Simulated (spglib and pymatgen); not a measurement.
**KV(CuSe₂)₂ in Ama2**

Space group Ama2 (No. 40); a = 7.709 Å, b = 18.786 Å, c = 5.610 Å, α = β = γ = 90.00°

| atom | site | symmetry | x | y | z |
|---|---|---|---|---|---|
| K | 4b | m.. | 0.2500 | 0.3150 | 0.4850 |
| V | 4b | m.. | 0.2500 | 0.1079 | 0.7499 |
| Cu | 4a | ..2 | 0.0000 | 0.0000 | 0.7343 |
| Cu | 4b | m.. | 0.2500 | 0.1085 | 0.2506 |
| Se | 8c | 1 | 0.0010 | 0.1100 | 0.5122 |
| Se | 4b | m.. | 0.2500 | 0.0046 | 0.9946 |
| Se | 4b | m.. | 0.2500 | 0.2090 | 0.9830 |

**Question.** Decompose the zone-centre vibrations into irreducible representations and say which are IR or Raman active.

**Answer.** Point group mm2, 16 atoms in the primitive cell, 48 modes. Γ = 14A1 + 9A2 + 10B1 + 15B2. Acoustic: A1 + B1 + B2. IR active: 13A1 + 9B1 + 14B2. Raman active: 13A1 + 9A2 + 9B1 + 14B2. Silent: none. (Labels as in phonopy's character tables, standard setting.)

Coordinates from mp-10091 of the Materials Project (computed, not measured). Worked out with spglib and pymatgen to 0.01 Å.
